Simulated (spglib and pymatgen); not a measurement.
```cif
data_Cs4Nb4O24W4
_chemical_formula_sum 'Cs4 Nb4 W4 O24'
_space_group_name_H-M_alt 'Imma'
_space_group_IT_number 74
_space_group_name_Hall '-I 2b 2'
_cell_length_a 7.43179
_cell_length_b 7.49786
_cell_length_c 10.58096
_cell_angle_alpha 90.000
_cell_angle_beta 90.000
_cell_angle_gamma 90.000
loop_
_space_group_symop_operation_xyz
  'x, y, z'
  '-x, -y, -z'
  '-x, -y+1/2, z'
  'x, y+1/2, -z'
  'x, -y, -z'
  '-x, y, z'
  '-x, y+1/2, -z'
  'x, -y+1/2, z'
  'x+1/2, y+1/2, z+1/2'
  '-x+1/2, -y+1/2, -z+1/2'
  '-x+1/2, -y, z+1/2'
  'x+1/2, y, -z+1/2'
  'x+1/2, -y+1/2, -z+1/2'
  '-x+1/2, y+1/2, z+1/2'
  '-x+1/2, y, -z+1/2'
  'x+1/2, -y, z+1/2'
loop_
_atom_site_label
_atom_site_type_symbol
_atom_site_symmetry_multiplicity
_atom_site_Wyckoff_symbol
_atom_site_fract_x
_atom_site_fract_y
_atom_site_fract_z
_atom_site_occupancy
Cs1 Cs 4 e 0.00000 0.75000 0.12600 1
Nb1 Nb 4 b 0.00000 0.00000 0.50000 1
W1 W 4 c 0.25000 0.25000 0.25000 1
O1 O 4 e 0.00000 0.25000 0.19046 1
O2 O 4 e 0.00000 0.25000 0.56168 1
O3 O 16 j 0.31061 0.06810 0.12768 1
```

Task: Do the factor-group analysis of the Γ-point phonons.

Result: Point group mmm, 18 atoms in the primitive cell, 54 modes. Γ = 6Ag + 3B1g + 6B2g + 6B3g + 5Au + 10B1u + 9B2u + 9B3u. Acoustic: B1u + B2u + B3u. IR active: 9B1u + 8B2u + 8B3u. Raman active: 6Ag + 3B1g + 6B2g + 6B3g. Silent: 5Au. (Labels as in phonopy's character tables, standard setting.)

Structure: Materials Project mp-1225952, relaxed with DFT. Worked out with spglib and pymatgen to 0.01 Å.
